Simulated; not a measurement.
Checking a run of the unnamed code on NaHgPO4 (Cmcm, 14 atoms in the cell). The aim is a self-consistent single point with DFT, PBEsol, plane waves, default PAW files made with PBE.

Cell that was meant: a = 5.7850 Å, b = 5.7850 Å, c = 6.7089 Å, α = 90.00°, β = 90.00°, γ = 116.03°.

Part of the input:

Input for the unnamed code:
```yaml
  pseudopotentials: { kind: paw }
scf:
  occupations: { method: fixed }
  max_iter: 40
  convergence: { dr2_threshold: 1.0e-22 eV }
output:
  forces: true
  eigenvalues: true
```

Log, with long lists cut:

```
WARN basis.ecutwfc = 420 eV, the default
WARN dft: RAYON_NUM_THREADS=1 ignored (pool sized by the plan → 1); use --threads N
   [... lines left out ...]
PAW frozen core: O, regenerated for the run's functional, and the local potential with it
Initial density: superposition of atomic densities (neutral atoms: chi_scale 0, normalization atom), corrected by the library's trained network
Initial wavefunctions: pseudopotential atomic-orbital guess
Eigensolver: davidson
Functional: x = pbesol(κ = 0.804, μ = 0.12345679012345678), c = pbesol(β = 0.046)
SCF iter   1: F=—  HF=-36258.239827 eV  |F-HF|=—  |Δ(HF+E_count)|=         —  Δρ=1.26e-2  dr2=2.62e-1  ethr=1.77e-3  ⟨swp⟩=5.0  Hψ=7285  notcnv=0  defer=324
all-band conjugate gradients solve this SCF's bands
preconditioner: auto → Resta (q_TF=auto, 2.488 Å⁻¹)
SCF iter   2: F=—  HF=-36258.172194 eV  |F-HF|=—  |Δ(HF+E_count)|=   6.76e-2  Δρ=2.65e-3  dr2=9.68e-3  ethr=2.25e-4  ⟨swp⟩=2.1  Hψ=3360  notcnv=0  defer=323
   [... lines left out ...]
SCF iter  22: F=—  HF=-36258.170378 eV  |F-HF|=—  |Δ(HF+E_count)|=    0.00e0  Δρ=6.79e-13  dr2=6.04e-22  ethr=9.19e-19 (applied; sched 1.00e-12)  ⟨swp⟩=1.6  Hψ=1729  notcnv=0  defer=301
SCF iter  23: F=—  HF=-36258.170378 eV  |F-HF|=—  |Δ(HF+E_count)|=  1.46e-11  Δρ=3.15e-13  dr2=1.50e-22  ethr=1.00e-12  ⟨swp⟩=12.3  Hψ=6191  notcnv=0
SCF iter  24: F=-36258.170378 eV  HF=-36258.170378 eV  |F-HF|=1.46e-11  |Δ(HF+E_count)|=  1.46e-11  Δρ=1.50e-13  dr2=3.09e-23  ethr=1.00e-12  ⟨swp⟩=1.0  Hψ=2053  notcnv=0
SCF 1 converged in 24 iterations: F = -36258.170378 eV  dr2 = 3.09e-23
Free energy (F): -36258.170378 eV
Internal energy: -36258.170378 eV  (E = F + TS)
E sigma→0 (E₀):  -36258.170378 eV
Fermi energy:    4.907589 eV
--- Forces (eV/Å), atoms counted from 1 ---
  atom   1  Na     0.00000000     0.00000000    -0.00000000
  atom   2  Na     0.00000000     0.00000000     0.00000000
  atom   3  Hg     0.00000000    -0.03045109     0.00000000
  atom   4  Hg     0.00000000     0.03045109     0.00000000
  atom   5  P      0.00000000     0.31631646     0.00000000
  atom   6  P      0.00000000    -0.31631646     0.00000000
  atom   7  O      1.30994434     0.77679467     0.00000000
  atom   8  O     -1.30994434    -0.77679467     0.00000000
   [... lines left out ...]
  atom  14  O     -0.00000000    -0.92312238     0.39076843
--- Stress (GPa, compression-positive) ---
       -9.742827       0.000000       0.000000
        0.000000     -10.688364       0.000000
        0.000000       0.000000     -13.373261
  P = ⅓ Tr σ = -11.2682 GPa (-112.682 kbar)
  The stress holds the Pulay correction. Without it, at fixed plane waves, as pw.x and ABINIT print it: P = -11.7937 GPa
```

**Question.** Is anything amiss in this input, and did it matter?

**Answer.** The results can be used. The input holds a threshold far tighter than needed, beside a limit on iterations, which can do harm: each further decade of the residual costs iterations, and near the noise of double precision and of the grids the loop may never get there. Here it did none. The run converged in 24 iterations, and against the sound input the free energy is nearly the same (within 1 meV/atom), the pressure stays at -11.27 GPa, the largest force stays at 1.523 eV/Å and the gap on the mesh stays at 0.988 eV. It cost iterations: the sound input took 8.

An input that runs soundly differs in these lines (not the only fix; some lines may just follow from the change or write a value another way):
```diff
-  max_iter: 40
-  convergence: { dr2_threshold: 1.0e-22 eV }
```

With that input, the run converged in 8 iterations: free energy E − TS (on the zero of these files) -36258.1704 eV; top of the valence band (on the code's own zero) 4.91 eV; gap on the k-point mesh 0.99 eV; pressure -11.27 GPa; largest force (vector length) 1.523 eV/Å (DFT, PBEsol, plane waves, default PAW files made with PBE).

On the sound input: the starting cell comes from a database of computed structures (which also holds hypothetical and non-ambient phases and stackings), without a prior relaxation at this level. Its lattice was rescaled by a random factor within 2.5 % of one. Spin-orbit coupling is off. With a pressure of about -11 GPa the cell is away from its equilibrium volume at this level. Forces in this geometry exceed 1 eV/Å. The unnamed code's pressure includes its estimate of the finite-basis (Pulay) stress. Without the estimate this run gives -11.79 GPa.
